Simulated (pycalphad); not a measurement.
Source of the numbers: pycalphad with the COST 507 light-alloy database (1999); pressure 1 atm. No gas phase is included, though pure Mg would boil below 1650 K. These are 1990s assessments: newer ones move some temperatures and phases. Not assessed as a whole: an extrapolation from subsystems, which can miss ternary compounds. Kinetics are ignored, which matters at the lower temperatures.

# Mg-0.7388Cu-3.877Cr-0.3678Al (wt.%): equilibrium cooling sequence

| T (K) | phases above | phases below |
|---|---|---|
| 919.7 | BCC_A2 + LIQUID | BCC_A2 + HCP_A3 + LIQUID |
| 757.0 | BCC_A2 + HCP_A3 + LIQUID | BCC_A2 + CUMG2 + HCP_A3 + LIQUID |
| 756.9 | BCC_A2 + CUMG2 + HCP_A3 + LIQUID | BCC_A2 + CUMG2 + HCP_A3 |

Changes were sought between steps of 25 K, so a narrower field can be missed. At the top of the range, 1650 K, the alloy is not yet fully liquid: it holds LIQUID + BCC_A2.

Database names, with the compositions (at.%) that they take in these runs: CUMG2: Mg 67 Cu 33. BCC_A2 is bcc; HCP_A3 is hcp.
